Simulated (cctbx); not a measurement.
# Lattice, Laue class and space group of a new crystal

Cell: a = 12.3630 Å, b = 3.7510 Å, c = 9.1250 Å, α = 90.00°, β = 118.94°, γ = 90.00°. Expected content of the cell: Ni8 S10 Mg2.

Simulated single-crystal data (cctbx): Mo Kα, λ = 0.71073 Å, to d = 0.65 Å, 50 % of the full sphere, strongest reflection 40000 counts, noise from counting, a 6 % proportional error and a noise floor of 8 counts (s.d.); no absorption.

A first pass over the reflections prints:

```text
2840 reflections to d = 0.650 A
centring   violations  <I/sigma> of those
    A        411 of  1411      3.3
    B        411 of  1399      3.4
    C          0 of  1450     -0.0
    I        435 of  1458      3.2
    R        559 of  1890      3.4
    F        411 of  2130      2.2
Laue class    unique    Rint  (classes that these axes allow; Friedel mates merged)
C 1 2/m 1         706   0.038
space group    extra absences  I>4sigma  <I/sigma>
C 1 2 1                 0          0         -  acentric
C 1 m 1                 0          0         -  acentric
C 1 2/m 1               0          0         -  centric
Wilson B = 0.97 A^2   <|E^2-1|> = 1.514 (0.968 centric, 0.736 acentric)   E^2>4: 9.0 %
shell (A)         n   <I/sigma>
 6.04 - 1.30     98     13.2
 1.30 - 1.03     85     11.3
 1.03 - 0.90     88      8.0
 0.90 - 0.82     93     10.8
 0.82 - 0.76     86      6.9
 0.76 - 0.72     85      7.1
 0.72 - 0.68     99      7.9
 0.68 - 0.65     72      5.4
```

Q: Read the symmetry from these tables.

The reflections that C centring forbids are absent (⟨I/σ⟩ near 0), so the lattice is C.

Only C 1 2/m 1 fits these axes (Rint 0.038); a search for a hidden higher lattice was not made.

3 settings pass the absence test. No glide or screw absences show, which leaves C 1 2 1, C 1 m 1 and C 1 2/m 1.

⟨|E²−1|⟩ = 1.514 is above even the centric ideal, a mark of pseudo-translation (a class of systematically weak reflections). The Wilson B of 0.97 Å² means U ≈ 0.0123 Å².

The true group is C2/m (no. 12), Laue class 2/m, centrosymmetric. The tables only narrow the choice to the tied entries; cell content, site symmetry and trial solutions must settle it.

The model is made up (kin elements in a known structure type, no relaxation), so it says nothing on whether the phase exists.

Cost of the run (cctbx, space-group search, MgNi4S5): 0.36 s of wall time on 1 thread of Arm Neoverse N1, shared host.

[Logs are printed without paths, hosts, clocks, repeated set-up lines and the standing remarks that a program may print on its own settings, such as how far it seeks lower states.]
